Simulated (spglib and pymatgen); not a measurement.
**DyGaFeCo3: one structure**

Input:

```cif
data_Co3DyFeGa
_chemical_formula_sum 'Dy1 Ga1 Fe1 Co3'
_space_group_name_H-M_alt 'P 1'
_space_group_IT_number 1
_cell_length_a 4.91795
_cell_length_b 4.00916
_cell_length_c 5.02581
_cell_angle_alpha 90.000
_cell_angle_beta 118.578
_cell_angle_gamma 90.000
loop_
_space_group_symop_operation_xyz
  'x, y, z'
loop_
_atom_site_label
_atom_site_type_symbol
_atom_site_fract_x
_atom_site_fract_y
_atom_site_fract_z
_atom_site_occupancy
Dy1 Dy 0.00000 0.00000 0.00000 1
Ga1 Ga 0.50000 0.50000 0.00000 1
Fe1 Fe 0.00000 0.50000 0.50000 1
Co1 Co 0.32627 0.00000 0.65177 1
Co2 Co 0.67373 0.00000 0.34823 1
Co3 Co 0.50000 0.50000 0.50000 1
```

### Question
Reduce this cell to its standard setting and name the space group.

### Answer
Monoclinic, point group 2/m, Pearson symbol mP6; the primitive cell holds 6 atoms. Sites, in one of the equivalent choices of origin:

Space group P2/m (No. 10); a = 4.918 Å, b = 4.009 Å, c = 5.026 Å, α = γ = 90.00°, β = 118.58°

| atom | site | symmetry | x | y | z |
|---|---|---|---|---|---|
| Dy | 1a | 2/m | 0.0000 | 0.0000 | 0.0000 |
| Ga | 1e | 2/m | 0.5000 | 0.5000 | 0.0000 |
| Fe | 1f | 2/m | 0.0000 | 0.5000 | 0.5000 |
| Co | 2m | m | 0.3263 | 0.0000 | 0.6518 |
| Co | 1h | 2/m | 0.5000 | 0.5000 | 0.5000 |

Coordinates from mp-1225818 of the Materials Project (computed, not measured). (spglib and pymatgen; tolerance 0.01 Å.)
